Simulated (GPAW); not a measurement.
# Mg/Pd(111) in an electric field, part 2 of 2

Wanted: the out-of-plane polarisability of Mg/Pd(111).

GPAW 26.7.0; GPAW, PAW setups; slab in vacuum, relaxation (the session's first sound run).

So far, dipole along the normal (e·Å): step 2 (relaxation) 0.0439; step 3 (the slab's potential) 0.0439; step 4 (In a field) -0.0493; step 5 (field on) -0.00260.

## (8) In a field

File run.py:

```python
import json
import numpy as np
from ase import Atoms
from gpaw import GPAW, PW
from gpaw.external import ConstantElectricField

slab = Atoms(
    ['Pd', 'Pd', 'Pd', 'Pd', 'Mg'],
    positions=[
        [0.00000, 0.00000, 9.00000],
        [1.37532, 0.79404, 11.24589],
        [2.75065, 1.58809, 13.55441],
        [0.00000, -0.00000, 15.90273],
        [0.00000, -0.00000, 18.46614]],
    cell=[[2.75065, 0.0, 0.0], [1.37532, 2.38213, 0.0], [0.0, 0.0, 27.67768]],
    pbc=[True, True, False])

slab.calc = GPAW(mode=PW(400), xc='PBE', kpts={'size': (13, 13, 1), 'gamma': True},
                 occupations={'name': 'fermi-dirac', 'width': 0.1}, nbands='200%',
                 convergence={'density': 1e-05}, maxiter=200,
                 poissonsolver={'dipolelayer': 'xy'},
                 external=ConstantElectricField(0.1, [0, 0, 1]),
                 symmetry={'tolerance': 1e-3}, txt='slab.txt')
result = {}
energy = slab.get_potential_energy()
fermi = slab.calc.get_fermi_level()
v = slab.calc.get_electrostatic_potential().mean((0, 1)) - fermi
n = slab.calc.get_pseudo_density().mean((0, 1))
L = slab.cell[2, 2]
z = np.arange(len(v)) * L / len(v)
low, high = slab.positions[:, 2].min(), slab.positions[:, 2].max()
below, above = np.interp([low - 6.8, high + 6.8], z, v)
slopes = [np.interp(x, z, np.gradient(v, z)) for x in (low - 6.8, high + 6.8)]
eps = np.array([[slab.calc.get_eigenvalues(k, s) for k in range(len(slab.calc.get_ibz_k_points()))]
                for s in range(slab.calc.get_number_of_spins())]) - fermi
top, bottom = eps[eps < 0].max(), eps[eps > 0].min()
dipole = slab.get_dipole_moment()[2]
print(f'energy {energy:.4f} eV, Fermi level {fermi:.4f} eV, dipole {dipole:.5f} e A')
print(f'potential 6.8 A off the faces, from the Fermi level: lower {below:.4f} eV, upper {above:.4f} eV')
print(f'slope of the potential there: lower {slopes[0]:.5f}, upper {slopes[1]:.5f} eV/A')
print(f'nearest levels on the mesh: {top:.4f} and {bottom:.4f} eV')
print('magnetic moment', round(slab.get_magnetic_moment(), 3))
result.update(energy=energy, fermi=fermi, dipole=dipole, below=below, above=above, slopes=slopes, edges=[top, bottom],
              z=z.tolist(), v=v.tolist(), n=n.tolist(), positions=slab.positions.tolist(),
              forces=slab.get_forces(apply_constraint=False).tolist(), moments=slab.get_magnetic_moments().tolist())
json.dump(result, open('result.json', 'w'))
```

On the command line:

```sh
$ OMP_NUM_THREADS=1 OPENBLAS_NUM_THREADS=1 python run.py
```

Log:

```text
energy -15.9276 eV, Fermi level 0.9660 eV, dipole 0.09071 e A
potential 6.8 A off the faces, from the Fermi level: lower 5.8373 eV, upper 3.3323 eV
slope of the potential there: lower -0.00008, upper -0.00002 eV/A
nearest levels on the mesh: -0.0004 and 0.0092 eV
magnetic moment 0.0
```

Run time: 17 min. Hardware: 1 thread of Arm Neoverse V1, shared host; peak memory 0.62 GiB.

The dipole is now 0.0907 e Å, against 0.044 in the run without a field.

## (9) In a field

run.py: that of step 8 with these lines changed.

```diff
@@ -21,3 +21,3 @@
                  poissonsolver={'dipolelayer': 'xy'},
-                 external=ConstantElectricField(0.1, [0, 0, 1]),
+                 external=ConstantElectricField(0.2, [0, 0, 1]),
                  symmetry={'tolerance': 1e-3}, txt='slab.txt')
```

Log:

```text
energy -15.9391 eV, Fermi level 0.9662 eV, dipole 0.13722 e A
potential 6.8 A off the faces, from the Fermi level: lower 6.4784 eV, upper 2.6891 eV
slope of the potential there: lower -0.00003, upper -0.00003 eV/A
nearest levels on the mesh: -0.0010 and 0.0101 eV
magnetic moment 0.0
```

The job ended after 19 min (1 thread; peak memory 0.62 GiB).

The dipole is now 0.137 e Å, against 0.044 in the run without a field.

## (10) In a field

run.py: that of step 9 with these lines changed.

```diff
@@ -21,3 +21,3 @@
                  poissonsolver={'dipolelayer': 'xy'},
-                 external=ConstantElectricField(0.2, [0, 0, 1]),
+                 external=ConstantElectricField(0.3, [0, 0, 1]),
                  symmetry={'tolerance': 1e-3}, txt='slab.txt')
```

Log:

```text
energy -15.9553 eV, Fermi level 0.9653 eV, dipole 0.18382 e A
potential 6.8 A off the faces, from the Fermi level: lower 7.1235 eV, upper 2.0473 eV
slope of the potential there: lower -0.00008, upper -0.00004 eV/A
nearest levels on the mesh: -0.0012 and 0.0104 eV
magnetic moment 0.0
```

Run time: 19 min. Hardware: 1 thread; peak memory 0.62 GiB.

The dipole is now 0.184 e Å, against 0.044 in the run without a field.

## (11) The series

The members are put on one axis.

This step: induced dipole against applied field (GPAW 26.7.0).

Dipole along the normal against field:

| field (V/Å) | dipole along the normal (e·Å) |
| --- | --- |
| -0.200 | -0.0493 |
| -0.100 | -0.00260 |
| -0.050 | 0.0207 |
| 0.000 | 0.0439 |
| 0.050 | 0.0674 |
| 0.100 | 0.0907 |
| 0.200 | 0.137 |
| 0.300 | 0.184 |

## (12) A changed run

One more run, with changed settings.

This step: GPAW, PAW setups; slab in vacuum (GPAW 26.7.0).

run.py: that of step 10 with these lines changed.

```diff
@@ -4,3 +4,2 @@
 from gpaw import GPAW, PW
-from gpaw.external import ConstantElectricField
 
@@ -18,6 +17,5 @@
 slab.calc = GPAW(mode=PW(400), xc='PBE', kpts={'size': (13, 13, 1), 'gamma': True},
-                 occupations={'name': 'fermi-dirac', 'width': 0.1}, nbands='200%',
-                 convergence={'density': 1e-05}, maxiter=200,
+                 occupations={'name': 'fermi-dirac', 'width': 0.1}, nbands='100%',
+                 convergence={'density': 1e-05}, maxiter=100,
                  poissonsolver={'dipolelayer': 'xy'},
-                 external=ConstantElectricField(0.3, [0, 0, 1]),
                  symmetry={'tolerance': 1e-3}, txt='slab.txt')
```

Log:

```text
gpaw.KohnShamConvergenceError
```

Run time: 7.3 min. Hardware: 1 thread; peak memory 0.22 GiB.

The run stopped without converging, so none of its numbers is a property of the system.

The fault put into the input: too few bands, under a cap of 100 iterations, which ended the run (nbands = "100 % of the filled bands").

## (13) Results

```json
{"work function, upper and lower face": "3.979 and 5.196 eV", "dipole along the normal": "0.0439 e Å", "induced dipole per field": "0.466 e Å per V/Å", "out-of-plane polarisability per area, α/(ε0 A)": "12.9 Å"}
```

**Reading.** The field induces 0.466 e Å per V/Å, a polarisable thickness α/(ε0 A) of 12.9 Å beside 9.47 Å between the outermost nuclei. A perfect conductor would give the distance between its two image planes; a dielectric of thickness t gives t(1 - 1/ε). The two faces differ by 1.2 eV, the step that the slab's dipole makes (e p/(ε0 A) gives 1.2 eV), so the dipole layer is needed. The induced dipole is linear in the field over this range. The cell of 6.55 Å² holds one Mg, started on one chosen site; other sites and coverages weren't tried. The in-plane lattice was kept as typed, which isn't the functional's own and leaves some strain; spin-orbit coupling and temperature are left out.

[Logs are printed without paths, hosts, clocks, repeated set-up lines and the standing remarks that a program may print on its own settings, such as how far it seeks lower states.]

[Hosts, paths, dates, database ids (printed as entryN), source tags and the programs' standing remarks are cut or masked in the printed files.]
